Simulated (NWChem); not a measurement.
# CH$_{4}$Cl$_{2}$OSi; SMILES OC[SiH](Cl)Cl

```xyz
9

O     -0.8771     2.4504     0.1169
C     -1.2047     1.1793    -0.4358
Si    -0.0875    -0.0738     0.4331
Cl    -0.7035    -1.9702    -0.1490
Cl     1.8826     0.2204    -0.1218
H     -1.3591     3.1353    -0.3713
H     -1.0334     1.1301    -1.5226
H     -2.2569     0.9009    -0.2577
H     -0.1615     0.0021     1.9048
```
Atoms are numbered in this order, from 1.

Computed with NWChem. Pople sets run with spherical d functions. Structure relaxed at the B3LYP/6-31G* (spherical d) level. B3LYP is NWChem's, with the RPA form of VWN correlation. Atomic charges in e: unrestrained fits to the electrostatic potential beside Mulliken populations; buried atoms are poorly determined by the fit.

For level B3LYP/def2-SVP:

```
Property      Value
------------  -----
Mulliken O1   -0.33
Mulliken C2   -0.01
ESP Si3        0.43
Mulliken Si3   0.65
Mulliken Cl4  -0.25
Mulliken Cl5  -0.24
```

Problem. Estimate the same quantities for level Hartree-Fock/6-31G*.

Solution. 
* **Mulliken O1**: -0.77
* **Mulliken C2**: -0.26
* **ESP Si3**: 0.73
* **Mulliken Si3**: 0.99
* **Mulliken Cl4**: -0.36
* **Mulliken Cl5**: -0.34
